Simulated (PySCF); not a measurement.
A structure optimised at PBE-D3(BJ)/def2-TZVPD, used in a PySCF frequency run:

```xyz
3

Be    -1.2663     0.0000     0.0000
Be     0.6331    -1.0966     0.0000
Be     0.6331     1.0966     0.0000
```
Charge 0, spin multiplicity 1.

Problem. Write its SMILES, formula and point group.

Solution. [Be]1[Be][Be]1, Be3, D3h

Problem. What are its rotational constants (standard atomic weights)?

Solution. 23.315, 23.315, 11.657 GHz
